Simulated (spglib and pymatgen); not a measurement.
```
CELL_PARAMETERS angstrom
      9.48034     0.00000     0.00000
     -4.74017     8.21022     0.00000
      0.00000     0.00000     3.20892
ATOMIC_POSITIONS crystal
  Na 0.00000 0.00000 0.00000
  Na 0.69857 0.00000 0.50000
  Na 0.30143 0.30143 0.50000
  Na 0.00000 0.69857 0.50000
  Y  0.33333 0.66667 0.50000
  Y  0.66667 0.33333 0.50000
  Ir 0.33021 0.00000 0.00000
  Ir 0.66979 0.66979 0.00000
  Ir 0.00000 0.33021 0.00000
  O  0.19689 0.00000 0.50000
  O  0.80311 0.80311 0.50000
  O  0.00000 0.19689 0.50000
  O  0.45646 0.00000 0.50000
  O  0.54354 0.54354 0.50000
  O  0.00000 0.45646 0.50000
  O  0.24301 0.45991 0.00000
  O  0.21690 0.75699 0.00000
  O  0.54009 0.78310 0.00000
  O  0.45991 0.24301 0.00000
  O  0.75699 0.21690 0.00000
  O  0.78310 0.54009 0.00000
```

Q: Write the same structure as an XYZ file.

A: 
```xyz
21
Lattice="9.4803 0.0000 0.0000 -4.7402 8.2102 0.0000 0.0000 0.0000 3.2089" Properties=species:S:1:pos:R:3 pbc="T T T"
Na     0.0000     0.0000     0.0000
Na     6.6226     0.0000     1.6045
Na     1.4289     2.4748     1.6045
Na    -3.3113     5.7354     1.6045
Y      0.0000     5.4735     1.6045
Y      4.7402     2.7367     1.6045
Ir     3.1305     0.0000     0.0000
Ir     3.1749     5.4992     0.0000
Ir    -1.5652     2.7111     0.0000
O      1.8665     0.0000     1.6045
O      3.8069     6.5937     1.6045
O     -0.9333     1.6165     1.6045
O      4.3274     0.0000     1.6045
O      2.5765     4.4626     1.6045
O     -2.1637     3.7476     1.6045
O      0.1238     3.7760     0.0000
O     -1.5320     6.2150     0.0000
O      1.4082     6.4294     0.0000
O      3.2082     1.9952     0.0000
O      6.1484     1.7808     0.0000
O      4.8639     4.4342     0.0000
```

Structure: Materials Project mp-1210185, relaxed with DFT. Worked out with spglib and pymatgen to 0.01 Å.
